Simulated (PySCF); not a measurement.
One ligand Y is varied and pulled off as a radical: Cd(OCH3)1–Y. Isolated molecules, 0 K electronic values unless said otherwise. One relaxed conformer stands for each flexible species; it need not be the lowest. Multiplicities are imposed; where one is given, others were not computed. Strings in code marks are SMILES.

Level of theory: B3LYP-D3(BJ)/def2-TZVP // r2SCAN-D4/def2-SVP in PySCF. B3LYP has the VWN-RPA correlation part, as in Gaussian. 

```tsv
species	HOMO (eV)	coordination number	HOMO–LUMO gap (eV)	mean distance from the central atom to its bonded neighbours (Å)
Y = F	-7.39	2	5.14	1.942
Y = N(CH3)2 ([Cd(OCH3)(N(CH3)2)])	-5.66	2	4.35	1.986
Y = SH ([Cd(OCH3)(SH)])	-7.03	2	5.26	2.153
free radical OH (`[OH]`)	–	–	–	–
free radical CH3 (`[CH3]`)	–	–	–	–
free radical OCH3	–	–	–	–
```
